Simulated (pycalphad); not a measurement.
CALPHAD calculation (pycalphad, COST 507 light-alloy database (1999)), 1 atm. These are 1990s assessments: newer ones move some temperatures and phases. Phase fractions are per mole of atoms.

Question: Compare equilibrium and Scheil-Gulliver solidification of Al-0.57Zn-6.44Sn (at.%).

Answer: Both start at the liquidus, 898 K. In full equilibrium the last liquid goes at 498 K (range 400 K), and at 460 K the alloy holds FCC_A1 + BCT_A5. With no diffusion in the solid (Scheil-Gulliver, steps of 2 K) the liquid lasts to an invariant point at 471 K (range 427 K), where the last 0.02 of it freezes; the solid then holds FCC_A1 0.93, BCT_A5 0.06, HCP_ZN under 0.01.

| last step ahead of the change, T (K) | liquid left there | liquid composition there (at.%) | solids forming below it |
|---|---|---|---|
| 898 | 1.00 | 0.57 Zn, 6.4 Sn | FCC_A1 |
| 493 | 0.07 | 3.9 Zn, 94.5 Sn | BCT_A5 + FCC_A1 |
| 471 | 0.02 | 13.4 Zn, 85.4 Sn | BCT_A5 + FCC_A1 + HCP_ZN |
Solids once formed stay as they are in this model, so peritectic reactions do not proceed; the changes are located to one step.

FCC_A1 is fcc; HCP_ZN is hcp (Zn); BCT_A5 is bct (Sn).
